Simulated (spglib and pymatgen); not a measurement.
```
CELL_PARAMETERS angstrom
      2.78305     0.00000     0.00000
     -1.39152     2.41019     0.00000
      0.00000     0.00000     4.79511
ATOMIC_POSITIONS crystal
  Ag 0.00000 0.00000 0.50000
  Pt 0.66667 0.33333 0.00000
```

Give it as an XYZ file.


```xyz
2
Lattice="2.7830 0.0000 0.0000 -1.3915 2.4102 0.0000 0.0000 0.0000 4.7951" Properties=species:S:1:pos:R:3 pbc="T T T"
Ag     0.0000     0.0000     2.3976
Pt     1.3915     0.8034     0.0000
```

Coordinates from mp-1183209 of the Materials Project (computed, not measured). (spglib and pymatgen; tolerance 0.01 Å.)
